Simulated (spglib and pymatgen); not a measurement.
```
CELL_PARAMETERS angstrom
      5.23273     0.00000     0.00000
     -2.61636     4.53168     0.00000
      0.00000     0.00000     6.04250
ATOMIC_POSITIONS crystal
  Mg 0.00000 0.00000 0.00000
  Al 0.33333 0.66667 0.70576
  Al 0.66667 0.33333 0.29424
  H  0.83244 0.16756 0.18992
  H  0.16756 0.83244 0.81008
  H  0.83244 0.66488 0.18992
  H  0.16756 0.33512 0.81008
  H  0.33512 0.16756 0.18992
  H  0.66488 0.83244 0.81008
  H  0.33333 0.66667 0.44043
  H  0.66667 0.33333 0.55957
```

Task: Write the same structure as an XYZ file.

Result: 
```xyz
11
Lattice="5.2327 0.0000 0.0000 -2.6164 4.5317 0.0000 0.0000 0.0000 6.0425" Properties=species:S:1:pos:R:3 pbc="T T T"
Mg     0.0000     0.0000     0.0000
Al     0.0000     3.0211     4.2646
Al     2.6164     1.5106     1.7779
H      3.9175     0.7593     1.1476
H     -1.3012     3.7723     4.8949
H      2.6164     3.0130     1.1476
H      0.0000     1.5187     4.8949
H      1.3152     0.7593     1.1476
H      1.3012     3.7723     4.8949
H      0.0000     3.0211     2.6613
H      2.6164     1.5106     3.3812
```

Coordinates from mp-23709 of the Materials Project (computed, not measured). By spglib and pymatgen, symprec 0.01 Å.
